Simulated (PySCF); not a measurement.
Gas-phase reaction: S6 → 3 S2

Computed with PySCF and rigid-rotor harmonic-oscillator thermochemistry at 1 bar. † marks an energy on the PBE0/def2-TZVP geometry and frequencies; other levels use their own. MP2 and CCSD(T) freeze the core. 6-31G* has spherical d functions here. Open shells (unrestricted): S2 (multiplicity 3); the rest are closed-shell singlets. MP2 isn't extrapolated to the basis-set limit; its ΔH°(298 K) is 136.0 kJ in def2-SVP and 273.4 kJ in def2-TZVPP. CCSD(T) isn't extrapolated to the basis-set limit. The harmonic model lacks anharmonicity and excited electronic states, which grow with temperature; levels with a mode under 35 cm⁻¹ are left out.

| level | ΔE electronic, kJ | ΔH°(298 K), kJ | ΔS°(298 K), J/K | ΔG°(1400 K), kJ |
|---|---|---|---|---|
| CCSD(T)/def2-SVP† | 141 | 134 | 331 | -309 |
| HF/6-31G* | -6 | -14 | 337 | -466 |
| HF/def2-TZVP† | 26 | 19 | 331 | -424 |
| MP2/def2-SVP† | 143 | 136 | 331 | -307 |
| MP2/def2-TZVPP† | 280 | 273 | 331 | -170 |
| PBE/def2-TZVP† | 275 | 268 | 331 | -175 |
| PBE0/def2-SVP† | 211 | 205 | 331 | -239 |
| ωB97X-V/def2-TZVP† | 283 | 276 | 331 | -167 |
ΔH° is lowest at HF/6-31G* and highest at ωB97X-V/def2-TZVP†. No reference value is set beside these.
